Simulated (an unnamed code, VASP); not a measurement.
**BeBrF in two plane-wave programs**

Wanted: the spread between two codes on one cell, functional and k mesh. The cell is generated by rule, not measured, and may not be a known phase. Of the first pair: The cell is taken from a series of runs on this material, whose earlier steps may have relaxed, scaled, displaced or heated it; both programs get it as it stands.

Program: the unnamed code. Level of theory: plane waves, with VASP 6.6.1 beside it; PBEsol. Results are calculated unless marked as measured.

**1. Starting point**

The structure is tetragonal, space group P4/nmm (No. 129). Conventional cell: a = 3.246 Å, b = 3.246 Å, c = 8.153 Å, α = 90.00°, β = 90.00°, γ = 90.00°. Nearest to Be lie 4 F at 1.91 Å and 4 Br at 2.70 Å. Br has 4 Be at 2.70 Å nearest. F has 4 Be at 1.91 Å nearest. Farther neighbours and most contacts between anions are not listed.

Structure file:

```xyz
6
Lattice="3.2465 0.0000 0.0000 0.0000 3.2465 0.0000 0.0000 0.0000 8.1532" Properties=species:S:1:pos:R:3 pbc="T T T"
Be    1.6232    0.0000    1.0147
Be    0.0000    1.6232    7.1386
Br    1.6232    0.0000    5.7130
Br    0.0000    1.6232    2.4403
F     0.0000    0.0000    0.0000
F     1.6232    1.6232    0.0000
```

**2. VASP: relaxation of cell and atoms, PBEsol, pair 1**

The relaxed volume is the usual yardstick between codes: in a stiff, nearly cubic crystal its relative difference is about their pressure difference at one cell divided by the bulk modulus.

Lines of VASP's logs that name or quote its potential files are left out.

INCAR

```
SYSTEM = BeBrF
PREC = Accurate
ENCUT = 600
EDIFF = 1E-07
NELM = 120
ISMEAR = 0
SIGMA = 0.02
LREAL = .FALSE.
ALGO = Normal
GGA = PS
NBANDS = 22
LORBIT = 11
LWAVE = .FALSE.
LCHARG = .FALSE.
ISIF = 3
IBRION = 2
NSW = 80
EDIFFG = -0.005
LASPH = .TRUE.
GGA_COMPAT = .FALSE.
NELMIN = 4
EFERMI = MIDGAP
KPAR = 2
```

POSCAR

```
BeBrF
1.0
    3.2464850000      0.0000000000      0.0000000000
    0.0000000000      3.2464850000      0.0000000000
    0.0000000000      0.0000000000      8.1532230000
Be Br F
2 2 2
Direct
    0.4999998460      0.0000000000      0.1244491902
    0.0000000000      0.4999998460      0.8755506871
    0.4999998460      0.0000000000      0.7006988525
    0.0000000000      0.4999998460      0.2993011475
    0.0000000000      0.0000000000      0.0000000000
    0.4999998460      0.4999998460      0.0000000000
```

KPOINTS

```
Automatic mesh
0
Gamma
8 8 4
0 0 0
```

Potentials, in the order of the species: Be, Br and F (PBE family, release 64).

Command:

```console
$ mpirun -np 2 vasp_std
```

Numbers of over 12 decimals in the logs are rounded to 6 here.

What it wrote:

```text
[banner, memory and clock lines left out]
running    2 mpi-ranks, on    1 nodes
 distrk:  each k-point on    1 cores,    2 groups
 distr:  one band on    1 cores,    1 groups

 POSCAR found type information on POSCAR BeBrF
 POSCAR found :  3 types and       6 ions
|                                                                             |
|               ----> ADVICE to this user running VASP <----                  |
|                                                                             |
|     You enforced a specific xc type in the INCAR file but a different       |
|     [... a line on the potential file left out ...]
|     I HOPE YOU KNOW WHAT YOU ARE DOING!                                     |
|                                                                             |

 LDA part: xc-table for (Slater+PW92), standard interpolation
 POSCAR, INCAR and KPOINTS ok, starting setup
 FFT: planning ... GRIDC
 FFT: planning ... GRID_SOFT
 FFT: planning ... GRID
 WAVECAR not read
 entering main loop
       N       E                     dE             d eps       ncg     rms          rms(c)
DAV:   1     0.198533531027E+03    0.19853E+03   -0.16204E+04  1980   0.146E+03
DAV:   2    -0.118712099655E+02   -0.21040E+03   -0.19967E+03  2690   0.281E+02
DAV:   3    -0.246830012335E+02   -0.12812E+02   -0.12716E+02  2522   0.768E+01
DAV:   4    -0.248408017745E+02   -0.15780E+00   -0.15747E+00  2486   0.969E+00
DAV:   5    -0.248434386174E+02   -0.26368E-02   -0.26358E-02  2470   0.111E+00    0.808E+00
DAV:   6    -0.239243448807E+02    0.91909E+00   -0.30522E+00  2346   0.117E+01    0.409E+00
DAV:   7    -0.238804470139E+02    0.43898E-01   -0.96811E-02  2566   0.236E+00    0.239E+00
DAV:   8    -0.238783185324E+02    0.21285E-02   -0.37622E-02  2486   0.155E+00    0.231E-01
DAV:   9    -0.238766703778E+02    0.16482E-02   -0.55302E-03  2382   0.507E-01    0.102E-01
DAV:  10    -0.238767226432E+02   -0.52265E-04   -0.56784E-04  2436   0.161E-01    0.327E-02
DAV:  11    -0.238767223190E+02    0.32415E-06   -0.25908E-05  2442   0.338E-02    0.221E-02
DAV:  12    -0.238767227741E+02   -0.45510E-06   -0.13061E-05  2406   0.275E-02    0.488E-03
DAV:  13    -0.238767225730E+02    0.20112E-06   -0.31527E-06  2568   0.139E-02    0.357E-03
DAV:  14    -0.238767225505E+02    0.22444E-07   -0.20600E-07  1662   0.367E-03
   1 F= -.23876723E+02 E0= -.23876723E+02  d E =-.238767E+02
[...]
2 F= -.23876832E+02 E0= -.23876832E+02  d E =-.109232E-03
[...]
3 F= -.23876846E+02 E0= -.23876846E+02  d E =-.123686E-03
[...]
4 F= -.23876861E+02 E0= -.23876861E+02  d E =-.146369E-04
[...]
5 F= -.23876860E+02 E0= -.23876860E+02  d E =-.140050E-04
[...]
6 F= -.23876861E+02 E0= -.23876861E+02  d E =-.147218E-04
[...]
7 F= -.23876861E+02 E0= -.23876861E+02  d E =-.147631E-04
 curvature:  -0.50 expect dE=-0.246E-05 dE for cont linesearch -0.309E-08
 trial: gam= 0.16761 g(F)=  0.475E-05 g(S)=  0.168E-06 ort = 0.443E-06 (trialstep = 0.112E+01)
 search vector abs. value=  0.596E-05
 bond charge predicted
       N       E                     dE             d eps       ncg     rms          rms(c)
DAV:   1    -0.238768643720E+02   -0.33857E-05   -0.50232E-04  1980   0.936E-02    0.921E-03
DAV:   2    -0.238768658939E+02   -0.15219E-05   -0.20028E-05  2328   0.221E-02    0.334E-03
DAV:   3    -0.238768658419E+02    0.52017E-07   -0.17792E-07  2114   0.310E-03    0.239E-03
DAV:   4    -0.238768658225E+02    0.19364E-07   -0.11072E-07  1800   0.189E-03
   8 F= -.23876866E+02 E0= -.23876866E+02  d E =-.482278E-05
 trial-energy change:   -0.000005  1 .order   -0.000005   -0.000006   -0.000004
 step:   3.4080(harm=  3.4080)  dis= 0.00129  next Energy=   -23.876870 (dE=-0.851E-05)
 reached required accuracy - stopping structural energy minimisation
```

From OUTCAR (step 2):

```text
ion  position               nearest neighbor table
   1  0.500  0.000  0.124-   5 1.91   6 1.91   5 1.91   6 1.91
   2  0.000  0.500  0.876-   5 1.91   6 1.91   5 1.91   6 1.91
   3  0.500  0.000  0.701-
   4  0.000  0.500  0.299-
   5  0.000  0.000  0.000-   1 1.91   2 1.91   1 1.91   2 1.91
   6  0.500  0.500  0.000-   1 1.91   2 1.91   1 1.91   2 1.91

  LATTYP: Found a simple tetragonal cell.
 ALAT       =     3.2464850000
 C/A-ratio  =     2.5114001759

 Subroutine GETGRP returns: Found 16 space group operations
 (whereof  8 operations were pure point group operations)

The static configuration has the point symmetry D_2d.
 The point group associated with its full space group is D_4h.

 Found     45 irreducible k-points:

   k-points           NKPTS =     45   k-points in BZ     NKDIM =     45   number of bands    NBANDS=     22

   dimension x,y,z NGX =    28 NGY =   28 NGZ =   70
   dimension x,y,z NGXF=    56 NGYF=   56 NGZF=  140

   ENCUT  =  600.0 eV  44.10 Ry    6.64 a.u.   6.48  6.48 16.28*2*pi/ulx,y,z

   NELECT =      32.0000    total number of electrons

 k-points in reciprocal lattice and weights: Automatic mesh
   0.00000000  0.00000000  0.00000000       0.004
   0.12500000  0.00000000  0.00000000       0.016
   0.25000000  0.00000000  0.00000000       0.016
   0.37500000  0.00000000  0.00000000       0.016
   0.50000000  0.00000000  0.00000000       0.008
   0.12500000  0.12500000  0.00000000       0.016
   0.25000000  0.12500000  0.00000000       0.031
   0.37500000  0.12500000  0.00000000       0.031
   0.50000000  0.12500000  0.00000000       0.016
[...]
0.50000000  0.37500000  0.50000000       0.016
   0.50000000  0.50000000  0.50000000       0.004

 average (electrostatic) potential at core
       1 -38.5380       2 -38.5380       3 -61.5060       4 -61.5060       5 -78.0943
       6 -78.0943

 E-fermi :   4.0157

 k-point     1 :       0.0000    0.0000    0.0000
  band No.  band energies     occupation
    ...
     12       1.6299      2.00000
     13       2.6603      2.00000
     14       2.6603      2.00000
     15       2.7373      2.00000
     16       2.7373      2.00000
     17       5.9724      0.00000
     18       6.7849      0.00000
     19       8.1181      0.00000
     20       9.7047      0.00000
     21      10.6778      0.00000
    ...

 k-point     2 :       0.1250    0.0000    0.0000
  band No.  band energies     occupation
    ...
     12       1.4695      2.00000
     13       1.6696      2.00000
     14       1.9663      2.00000
     15       2.7640      2.00000
     16       2.8327      2.00000
     17       6.7104      0.00000
     18       7.4182      0.00000
     19       8.5429      0.00000
     20      10.0098      0.00000
     21      10.3117      0.00000
    ...

 k-point     3 :       0.2500    0.0000    0.0000
  band No.  band energies     occupation
    ...
     12       0.0592      2.00000
     13       0.2635      2.00000
     14       1.8505      2.00000
     15       3.0347      2.00000
     16       3.0812      2.00000
     17       7.6929      0.00000
     18       8.1208      0.00000
     19       9.2793      0.00000
     20       9.9057      0.00000
     21      10.2171      0.00000
    ...

  Total       -0.0008061     -0.0008061      0.0069310      0.0000000      0.0000000      0.0000000
  in kB       -0.0150364     -0.0150364      0.1292921      0.0000000      0.0000000      0.0000000
  external PRESSURE =       0.0330731 kB  Pullay stress =       0.0000000 kB

  energy-cutoff  :      600.00
  volume of cell :       85.89
      direct lattice vectors                 reciprocal lattice vectors
     3.244030789  0.000000000  0.000000000     0.308258480  0.000000000 -0.000000000
     0.000000000  3.244030789  0.000000000     0.000000000  0.308258480  0.000000000
     0.000000000  0.000000000  8.161430372    -0.000000000  0.000000000  0.122527542

 POSITION                                       TOTAL-FORCE (eV/Angst)
 -----------------------------------------------------------------------------------
      1.62201      0.00000      1.01789        -0.000000      0.000000     -0.003047
      0.00000      1.62201      7.14353         0.000000      0.000000      0.003047
      1.62201      0.00000      5.72003        -0.000000      0.000000      0.004137
      0.00000      1.62201      2.44140         0.000000      0.000000     -0.004137
      0.00000      0.00000      0.00000         0.000000      0.000000      0.000000
      1.62201      1.62201      0.00000         0.000000      0.000000      0.000000
 -----------------------------------------------------------------------------------
    total drift:                                0.000432      0.001174      0.000238

  FREE ENERGIE OF THE ION-ELECTRON SYSTEM (eV)
  ---------------------------------------------------
  free  energy   TOTEN  =       -23.8768658225 eV

  energy  without entropy=      -23.8768658225  energy(sigma->0) =      -23.87686582

 reached required accuracy - stopping structural energy minimisation

 total charge
# of ion       s       p       d       tot
------------------------------------------
    1        0.240   0.355   0.000   0.595
    2        0.240   0.355   0.000   0.595
    3        1.616   3.236   0.020   4.872
    4        1.616   3.236   0.020   4.872
    5        1.739   4.379   0.000   6.119
    6        1.739   4.379   0.000   6.119
--------------------------------------------------
tot          7.191  15.940   0.039  23.170

[... 3 further parts left out ...]
```

CONTCAR:

```
BeBrF
   1.00000000000000
     3.2440307886285860    0.0000000000000000    0.0000000000000000
     0.0000000000000000    3.2440307886285860    0.0000000000000000
     0.0000000000000000    0.0000000000000000    8.1614303722089527
  Be              Br              F
     2     2     2
Direct
     0.4999998460000015    0.0000000000000000    0.1247201556272640
     0.0000000000000000    0.4999998460000015    0.8752797216727348
     0.4999998460000015    0.0000000000000000    0.7008617784623735
     0.0000000000000000    0.4999998460000015    0.2991382215376265
     0.0000000000000000    0.0000000000000000    0.0000000000000000
     0.4999998460000015    0.4999998460000015    0.0000000000000000
```

**3. The unnamed code: relaxation of cell and atoms, PBEsol, pair 1**

The unnamed code runs on its default PAW (the set named soft_2) files.

The same cell, functional, mesh and smearing now go to the unnamed code, which takes its cutoff from its data sets.

input.yaml

```yaml
crystal:
  lattice:
    - [3.2464848874, 0.0, 0.0]
    - [0.0, 3.2464848874, 0.0]
    - [0.0, 0.0, 8.1532228881]
  atoms:
    - { symbol: Be, position: [0.5, 0.0, 0.1244492466] }
    - { symbol: Be, position: [0.0, 0.5, 0.8755507534] }
    - { symbol: Br, position: [0.5, 0.0, 0.7006988946] }
    - { symbol: Br, position: [0.0, 0.5, 0.2993011054] }
    - { symbol: F, position: [0.0, 0.0, 0.0] }
    - { symbol: F, position: [0.5, 0.5, 0.0] }
kpoints:
  mp_grid: { grid: [8, 8, 4] }
hamiltonian:
  xc: pbesol
scf:
  occupations: { method: gaussian, width: 0.02 }
output:
  forces: true
  stress: true
  eigenvalues: true
  write_density: true
  write_potential: true
  elf: true
  volumetric_format: npy
relax:
  adjacent_minimum: "off"
  f_tol: 0.005
  max_steps: 80
  cell: { stress_tol: 0.05 }
```

Command:

```console
$ dft run input.yaml --threads 8 --pin off --max-ram 14336MiB --backend cpu --events-out ev --progress --plain --runs-dir out
```

What it wrote:

```text
Engine: dft, x86_64-unknown-linux-gnu
Pseudopotentials: kind: paw
Pseudopotential: Be, paw, valence charge 2, recommended cutoff 420 eV (normal), Be.paw
Pseudopotential: Br, paw, valence charge 7, recommended cutoff 420 eV (normal), Br.paw
Pseudopotential: F, paw, valence charge 7, recommended cutoff 420 eV (normal), F.paw
Functional definition: PBEsol
  exchange = pbesol_x
  correlation = pbesol_c
Crystal: 6 atoms, lattice volume = 85.932 Å³
Basis set: ecut = 420 eV, 1707 PW (Γ), exchange–correlation on 48×48×120 points (8 copies of the dense FFT grid, shifted against one another)
Bands: 22, of which v1, the nominal top of the filled ones, is band 16 counted from 1 (15 counted from 0)
Symmetry: 16 space group operations
Space group: P4/nmm (ITA 129), of the structure as read, at distance tolerance 4.4e-5 Å
k-points: 45 of 256
Non-local potential: Be, projectors of the file, l = 0: 2, l = 1: 2, l = 2: 1
Non-local potential: Br, projectors of the file, l = 0: 2, l = 1: 2, l = 2: 2
Non-local potential: F, projectors of the file, l = 0: 2, l = 1: 2, l = 2: 1
PAW form: soft (Blöchl's): semilocal exchange-correlation on the pseudo side does not see the compensation charge
PAW frozen core: Be, regenerated for the run's functional, and the local potential with it (the file was generated under x = pbe(κ = 0.804, μ = 0.219515), c = pbe(β = 0.066725))
PAW frozen core: Br, regenerated for the run's functional, and the local potential with it (the file was generated under x = pbe(κ = 0.804, μ = 0.219515), c = pbe(β = 0.066725))
PAW frozen core: F, regenerated for the run's functional, and the local potential with it (the file was generated under x = pbe(κ = 0.804, μ = 0.219515), c = pbe(β = 0.066725))
PAW one-centre angular grid: Be, 110 points (default); XC on 64 Gauss nodes
PAW one-centre angular grid: Br, 110 points (default); XC on 64 Gauss nodes
PAW one-centre angular grid: F, 110 points (default); XC on 64 Gauss nodes
Initial density: superposition of atomic densities (neutral atoms: chi_scale 0, normalization atom), corrected by the library's trained network
Initial wavefunctions: pseudopotential atomic-orbital guess
Functional: x = pbesol(κ = 0.804, μ = 0.123457), c = pbesol(β = 0.046)
SCF iter   1: F=—  HF=-7257.196616 eV  |F-HF|=—  |Δ(HF+E_count)|=         —  Δρ=1.19e-2  dr2=1.28e-1  ethr=1.77e-3  ⟨swp⟩=7.9  Hψ=5879  notcnv=0
preconditioner: auto → Resta (q_TF=auto, 2.314 Å⁻¹)  ε∞=4.2  [insulator: Δε(μ)=1.115 eV  Ē_g=11.878 eV  σ=0.020 eV  W_gap=1.00  n_scr=18 (ndim 8)  ℏωp=21.2 eV  f_vac=0.009  D(μ)=0.00/eV (n_scr^D=0)  ε∞_Penn≈4.2]
SCF iter   2: F=—  HF=-7257.167193 eV  |F-HF|=—  |Δ(HF+E_count)|=   2.94e-2  Δρ=3.36e-3  dr2=6.37e-3  ethr=4.00e-4  ⟨swp⟩=2.1  Hψ=2080  notcnv=0  defer=80
SCF iter   3: F=—  HF=-7257.166175 eV  |F-HF|=—  |Δ(HF+E_count)|=   1.02e-3  Δρ=1.53e-3  dr2=2.67e-3  ethr=1.99e-5  ⟨swp⟩=2.2  Hψ=1569  notcnv=0  defer=80
SCF iter   4: F=—  HF=-7257.165528 eV  |F-HF|=—  |Δ(HF+E_count)|=   6.47e-4  Δρ=4.05e-4  dr2=2.15e-4  ethr=8.33e-6  ⟨swp⟩=2.4  Hψ=1624  notcnv=0  defer=80
SCF iter   5: F=—  HF=-7257.165469 eV  |F-HF|=—  |Δ(HF+E_count)|=   5.91e-5  Δρ=8.58e-5  dr2=1.44e-5  ethr=6.72e-7  ⟨swp⟩=2.3  Hψ=1554  notcnv=0  defer=80
SCF iter   6: F=—  HF=-7257.165339 eV  |F-HF|=—  |Δ(HF+E_count)|=   1.29e-4  Δρ=1.58e-5  dr2=2.68e-7  ethr=4.49e-8  ⟨swp⟩=2.4  Hψ=1605  notcnv=0  defer=80
SCF iter   7: F=-7257.165339 eV  HF=-7257.165339 eV  |F-HF|=5.10e-9  |Δ(HF+E_count)|=   7.00e-8  Δρ=3.41e-6  dr2=2.24e-8  ethr=3.13e-10  ⟨swp⟩=15.6  Hψ=8326  notcnv=0
SCF 1 converged in 7 iterations: F = -7257.165339 eV  dr2 = 2.24e-8
  greatest PAW one-centre occupation: 0.931 electrons in one spin orbital (limit 2), on the F atom at site 5 (counted from 0), in its partial waves of l = 0
relax step   1: F+E_penalty+E_count = -7257.16533949 eV  Δ(F+E_penalty+E_count) = +0.000e0 eV  max|allowed force component| = 1.172e-2 eV/Å  Δτ_max = 0.0000 Å  P = -0.029 GPa  Ω = 85.932 Å³  (7 SCF iters, dr2 threshold 1.00e-7 eV, accepted)
[...]
relax step   6: F+E_penalty+E_count = -7257.16578357 eV  Δ(F+E_penalty+E_count) = +4.545e-4 eV  max|allowed force component| = 8.265e-3 eV/Å  Δτ_max = 0.0075 Å  P = +0.046 GPa  Ω = 86.876 Å³  energy of the carried Pulay correction = -5.523e-4 eV  (5 SCF iters, dr2 threshold 2.08e-8 eV, accepted)
[...]
relax step   7: F+E_penalty+E_count = -7257.16559653 eV  Δ(F+E_penalty+E_count) = +1.870e-4 eV  max|allowed force component| = 7.227e-4 eV/Å  Δτ_max = 0.0021 Å  P = +0.006 GPa  Ω = 86.982 Å³  energy of the carried Pulay correction = -7.573e-4 eV  (5 SCF iters, dr2 threshold 6.41e-9 eV, accepted)
[...]
relax step   8: F+E_penalty+E_count = -7257.16638413 eV  Δ(F+E_penalty+E_count) = -7.876e-4 eV  max|allowed force component| = 6.176e-4 eV/Å  Δτ_max = 0.0000 Å  P = +0.014 GPa  Ω = 86.982 Å³  stress off target by 2.90e-2 GPa  SCF on the basis re-selected at this cell (its energy is not comparable with the rows above)  (5 SCF iters)
basis re-selected at this cell: Δ(F+E_penalty+E_count) = -7.876e-4 eV, ΔP = +0.008 GPa vs the last step (what re-selecting the basis moved, of the pressure what is left beyond the Pulay correction that the steps carried, after the strain that the cell walked since its last selection, with what the two solves' SCF thresholds leave and, on support functions, any second-order correction that the steps lacked; it is no m [...]
SCF converged after 5 iterations
Free energy (F): -7257.166384 eV
Harris-Foulkes:  -7257.166384 eV  (|F-HF|=2.18e-11)
Internal energy: -7257.166384 eV  (E = F + TS)
E sigma→0 (E₀):  -7257.166384 eV
Fermi energy:    6.151197 eV
--- Per-component energies (eV) ---
  E_band       = -101.493776
  E_kinetic    = 717.053582
  E_local      = -2571.087732  (includes V_loc(G=0)·N_el)
  E_nonlocal   = 296.010007
  E_hartree    = 1032.252562
  E_xc         = -718.085434
  E_vxc        = -450.663423  (∫ρ·V_xc dr)
  E_paw        = -4906.992413  (= ΣΔE_a)
  E_vpaw       = -157.315106  (= ΣTr[D̂ρ^β])
  E_aug_tail   = 0.004119  (compensation charges beyond the density's cutoff)
  E_ewald      = -1106.609563
  E_core_change = 0.288489  (= ΣΔE_core)
  E_smearing   = -0.000000  (= −TS)
  E_closure    = -0.000000  (closes the sum)
  Σ components = -7257.166384   (vs F -7257.166384, Δ=0.00e0)
--- Forces (eV/Å), atoms counted from 1 ---
  atom   1  Be     0.00000000     0.00000000     0.00061756
  atom   2  Be    -0.00000000     0.00000000    -0.00061756
  atom   3  Br    -0.00000000     0.00000000     0.00009528
  atom   4  Br     0.00000000     0.00000000    -0.00009528
  atom   5  F     -0.00000000     0.00000000    -0.00000000
  atom   6  F      0.00000000     0.00000000     0.00000000
  max |Σ_I F_I| component: 2.07e-17 eV/Å
--- Stress (GPa, compression-positive) ---
        0.006274       0.000000      -0.000000
        0.000000       0.006274       0.000000
       -0.000000       0.000000       0.028968
  P = ⅓ Tr σ = 0.0138 GPa (0.138 kbar)
--- Band table (eV; the first three rows and the last of 45) ---
  k-point 0: bands = [... 12 lower, 4.7843, 4.7843, 4.8881, 4.8881, 8.1037, 8.9023, 10.2291, 11.8040, ... 2 higher]
  k-point 1: bands = [... 12 lower, 4.7166, 4.7166, 4.9609, 4.9609, 8.3254, 8.8589, 10.2922, 11.6936, ... 2 higher]
  k-point 2: bands = [... 12 lower, 4.6764, 4.6764, 5.0063, 5.0063, 8.6262, 8.7285, 10.3848, 11.5407, ... 2 higher]
  k-point 44: bands = [... 12 lower, 2.0936, 2.0936, 4.0886, 4.0886, 6.6805, 6.6805, 11.0859, 11.0859, ... 2 higher]
--- Relaxed structure (6 steps of the walk, 6 accepted, 2 SCFs on fresh bases) ---
  F+E_penalty+E_count = -7257.16638413 eV   max|allowed force component| = 6.176e-4 eV/Å   (the final SCF, on the basis selected at the relaxed cell)
  cell:  # Å, volume = 86.9821 Å³
    - [3.244337, 0, 0.0]
    - [0, 3.244337, 0.0]
    - [0.0, 0.0, 8.263764]
  atoms:
    - { symbol: Be, position: [0.500000, 0, 0.122845] }
    - { symbol: Be, position: [0, 0.500000, 0.877155] }
    - { symbol: Br, position: [0.500000, 0, 0.704601] }
    - { symbol: Br, position: [0, 0.500000, 0.295399] }
    - { symbol: F, position: [0, 0, 0] }
    - { symbol: F, position: [0.500000, 0.500000, 0] }
```

Elapsed: 4.4 s, on 8 threads of AMD EPYC 9R14 (Zen 4), shared host; peak memory 0.55 GiB.

The column dr2 measures how far the density is from self-consistency, as an energy; F and HF (Harris–Foulkes) agree once it is small.

[end of part 1 of 2]

[Lines on the potential files, build, host, timing and source positions are cut from VASP's logs without a mark.]

[Logs are printed without paths, hosts, clocks, repeated set-up lines and the standing remarks that a program may print on its own settings, such as how far it seeks lower states.]

[Hosts, paths, dates, database ids (printed as entryN), source tags and the programs' standing remarks are cut or masked in the printed files.]

[VASP runs that did not converge can be left out without a line of their own.]
